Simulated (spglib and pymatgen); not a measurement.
## Yb2InGe2 in P4/mbm

Space group P4/mbm (No. 127); a = b = 7.337 Å, c = 4.420 Å, α = β = γ = 90.00°

```tsv
atom	site	symmetry	x	y	z
Yb	4h	m.2m	0.1739	0.3261	0.5000
In	2a	4/m..	0.0000	0.0000	0.0000
Ge	4g	m.2m	0.3778	0.1222	0.0000
```

Generate every atomic position in the conventional cell.

10 atoms, in fractional coordinates:

| atom | x | y | z |
|---|---|---|---|
| Yb | 0.1739 | 0.3261 | 0.5000 |
| Yb | 0.3261 | 0.8261 | 0.5000 |
| Yb | 0.6739 | 0.1739 | 0.5000 |
| Yb | 0.8261 | 0.6739 | 0.5000 |
| In | 0.0000 | 0.0000 | 0.0000 |
| In | 0.5000 | 0.5000 | 0.0000 |
| Ge | 0.1222 | 0.6222 | 0.0000 |
| Ge | 0.3778 | 0.1222 | 0.0000 |
| Ge | 0.6222 | 0.8778 | 0.0000 |
| Ge | 0.8778 | 0.3778 | 0.0000 |

The structure is the DFT-relaxed one (GGA, GGA+U or r2SCAN) of Materials Project entry mp-20591. Analysis: spglib and pymatgen, 0.01 Å.
